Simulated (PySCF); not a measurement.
Gas-phase reaction: ClF → Cl + F

Method: PySCF energies plus ideal-gas RRHO corrections (1 bar). 'Table' is the NASA 1993 thermochemical table (part measured, part estimated). † marks an energy on the PBE0/def2-TZVP geometry and frequencies; other levels use their own. MP2 and CCSD(T) freeze the core. 6-31G* has spherical d functions here. Open shells (unrestricted): Cl (multiplicity 2), F (multiplicity 2); the rest are closed-shell singlets. Spin-orbit splitting is ignored; it lowers the true energy and changes the entropy of Cl, F. B3LYP is the form with VWN-RPA correlation. MP2 isn't extrapolated to the basis-set limit. CCSD(T) isn't extrapolated to the basis-set limit. The table's entry may be an old estimate for ClF (not checked at source).

```csv
level,"ΔH°(298 K), kJ"
table,251.0
B3LYP/def2-TZVP†,[?]
BLYP/def2-TZVP†,[?]
CCSD(T)/def2-TZVPP†,234.4
HF/6-31G*,[?]
M06-2X/def2-TZVP†,255.8
MP2/def2-SVP†,209.0
PBE/def2-TZVP†,297.5
PBE0/def2-TZVP,251.2
r2SCAN/def2-TZVP†,256.2
ωB97M-V/def2-TZVP†,[?]
ωB97X-V/def2-TZVP†,257.4
```

Problem. Fill in the missing entries.

Solution. 
- B3LYP/def2-TZVP†, ΔH°(298 K), kJ: 249.0
- BLYP/def2-TZVP†, ΔH°(298 K), kJ: 274.6
- HF/6-31G*, ΔH°(298 K), kJ: 14.9
- ωB97M-V/def2-TZVP†, ΔH°(298 K), kJ: 262.4
